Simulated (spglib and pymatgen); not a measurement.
Space group C2/c (No. 15); a = 10.917 Å, b = 10.259 Å, c = 7.390 Å, α = γ = 90.00°, β = 130.37°

```
atom  site  symmetry       x       y       z
----  ----  --------  ------  ------  ------
Rb      4e         2  0.0000  0.1988  0.7500
Sc      4e         2  0.0000  0.2196  0.2500
W       8f         1  0.1969  0.4936  0.2088
O       8f         1  0.3122  0.0688  0.0624
O       8f         1  0.1949  0.1522  0.6070
O       8f         1  0.0121  0.3850  0.4521
O       8f         1  0.1342  0.0981  0.2038
```

Problem. List all atoms of the conventional cell.

Solution. 48 atoms, in fractional coordinates:

| atom | x | y | z |
|---|---|---|---|
| Rb | 0.0000 | 0.1988 | 0.7500 |
| Rb | 0.0000 | 0.8012 | 0.2500 |
| Rb | 0.5000 | 0.3012 | 0.2500 |
| Rb | 0.5000 | 0.6988 | 0.7500 |
| Sc | 0.0000 | 0.2196 | 0.2500 |
| Sc | 0.0000 | 0.7804 | 0.7500 |
| Sc | 0.5000 | 0.2804 | 0.7500 |
| Sc | 0.5000 | 0.7196 | 0.2500 |
| W | 0.1969 | 0.4936 | 0.2088 |
| W | 0.1969 | 0.5064 | 0.7088 |
| W | 0.3031 | 0.0064 | 0.7912 |
| W | 0.3031 | 0.9936 | 0.2912 |
| W | 0.6969 | 0.0064 | 0.7088 |
| W | 0.6969 | 0.9936 | 0.2088 |
| W | 0.8031 | 0.4936 | 0.2912 |
| W | 0.8031 | 0.5064 | 0.7912 |
| O | 0.1878 | 0.4312 | 0.9376 |
| O | 0.1878 | 0.5688 | 0.4376 |
| O | 0.3122 | 0.0688 | 0.0624 |
| O | 0.3122 | 0.9312 | 0.5624 |
| O | 0.6878 | 0.0688 | 0.4376 |
| O | 0.6878 | 0.9312 | 0.9376 |
| O | 0.8122 | 0.4312 | 0.5624 |
| O | 0.8122 | 0.5688 | 0.0624 |
| O | 0.1949 | 0.1522 | 0.6070 |
| O | 0.1949 | 0.8478 | 0.1070 |
| O | 0.3051 | 0.3478 | 0.3930 |
| O | 0.3051 | 0.6522 | 0.8930 |
| O | 0.6949 | 0.3478 | 0.1070 |
| O | 0.6949 | 0.6522 | 0.6070 |
| O | 0.8051 | 0.1522 | 0.8930 |
| O | 0.8051 | 0.8478 | 0.3930 |
| O | 0.0121 | 0.3850 | 0.4521 |
| O | 0.0121 | 0.6150 | 0.9521 |
| O | 0.4879 | 0.1150 | 0.5479 |
| O | 0.4879 | 0.8850 | 0.0479 |
| O | 0.5121 | 0.1150 | 0.9521 |
| O | 0.5121 | 0.8850 | 0.4521 |
| O | 0.9879 | 0.3850 | 0.0479 |
| O | 0.9879 | 0.6150 | 0.5479 |
| O | 0.1342 | 0.0981 | 0.2038 |
| O | 0.1342 | 0.9019 | 0.7038 |
| O | 0.3658 | 0.4019 | 0.7962 |
| O | 0.3658 | 0.5981 | 0.2962 |
| O | 0.6342 | 0.4019 | 0.7038 |
| O | 0.6342 | 0.5981 | 0.2038 |
| O | 0.8658 | 0.0981 | 0.2962 |
| O | 0.8658 | 0.9019 | 0.7962 |

The structure is the DFT-relaxed one (GGA, GGA+U or r2SCAN) of Materials Project entry mp-1209239. Analysis: spglib and pymatgen, 0.01 Å.
